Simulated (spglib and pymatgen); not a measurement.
```cif
data_Cu2Fe26Pr12
_chemical_formula_sum 'Pr12 Fe26 Cu2'
_space_group_name_H-M_alt 'P 1'
_space_group_IT_number 1
_cell_length_a 12.78156
_cell_length_b 12.78156
_cell_length_c 12.78156
_cell_angle_alpha 143.263
_cell_angle_beta 143.263
_cell_angle_gamma 52.931
loop_
_space_group_symop_operation_xyz
  'x, y, z'
loop_
_atom_site_label
_atom_site_type_symbol
_atom_site_fract_x
_atom_site_fract_y
_atom_site_fract_z
_atom_site_occupancy
Pr1 Pr 0.47564 0.97564 0.82822 1
Pr2 Pr 0.52436 0.02436 0.17178 1
Pr3 Pr 0.97564 0.14742 0.50000 1
Pr4 Pr 0.02436 0.85258 0.50000 1
Pr5 Pr 0.14742 0.64742 0.17178 1
Pr6 Pr 0.85258 0.35258 0.82822 1
Pr7 Pr 0.64742 0.47564 0.50000 1
Pr8 Pr 0.35258 0.52436 0.50000 1
Pr9 Pr 0.60977 0.60977 0.00000 1
Pr10 Pr 0.39023 0.39023 0.00000 1
Pr11 Pr 0.89023 0.89023 0.00000 1
Pr12 Pr 0.10977 0.10977 0.00000 1
Fe1 Fe 0.61843 0.11843 0.85608 1
Fe2 Fe 0.38157 0.88157 0.14392 1
Fe3 Fe 0.11843 0.26235 0.50000 1
Fe4 Fe 0.88157 0.73765 0.50000 1
Fe5 Fe 0.26235 0.76235 0.14392 1
Fe6 Fe 0.73765 0.23765 0.85608 1
Fe7 Fe 0.76235 0.61843 0.50000 1
Fe8 Fe 0.23765 0.38157 0.50000 1
Fe9 Fe 0.56690 0.71105 0.27795 1
Fe10 Fe 0.43310 0.28895 0.72205 1
Fe11 Fe 0.71105 0.43310 0.14415 1
Fe12 Fe 0.28895 0.56690 0.85585 1
Fe13 Fe 0.93310 0.21105 0.14415 1
Fe14 Fe 0.06690 0.78895 0.85585 1
Fe15 Fe 0.78895 0.93310 0.72205 1
Fe16 Fe 0.21105 0.06690 0.27795 1
Fe17 Fe 0.79066 0.29066 0.27204 1
Fe18 Fe 0.20934 0.70934 0.72796 1
Fe19 Fe 0.29066 0.01862 0.50000 1
Fe20 Fe 0.70934 0.98138 0.50000 1
Fe21 Fe 0.01862 0.51862 0.72796 1
Fe22 Fe 0.98138 0.48138 0.27204 1
Fe23 Fe 0.51862 0.79066 0.50000 1
Fe24 Fe 0.48138 0.20934 0.50000 1
Fe25 Fe 0.50000 0.00000 0.50000 1
Fe26 Fe 0.00000 0.50000 0.50000 1
Cu1 Cu 0.25000 0.25000 0.00000 1
Cu2 Cu 0.75000 0.75000 0.00000 1
```

Find the space group, the conventional cell and the occupied Wyckoff positions.

Tetragonal, point group 4/mmm, Pearson symbol tI80; the primitive cell holds 40 atoms. Sites, in one of the equivalent choices of origin:

Space group I4/mcm (No. 140); a = b = 8.0557 Å, c = 22.8842 Å, α = β = γ = 90.00°

```
atom  site  symmetry       x       y       z
----  ----  --------  ------  ------  ------
Pr     16l       ..m  0.3359  0.1641  0.1885
Pr      8f       4..  0.0000  0.0000  0.1098
Fe     16l       ..m  0.3220  0.1780  0.0596
Fe     16k       m..  0.0669  0.2110  0.0000
Fe     16l       ..m  0.1140  0.3860  0.0954
Fe      4d      m.mm  0.0000  0.5000  0.0000
Cu      4a       422  0.0000  0.0000  0.2500
```

Structure: Materials Project mp-1197841, relaxed with DFT. Worked out with spglib and pymatgen to 0.01 Å.
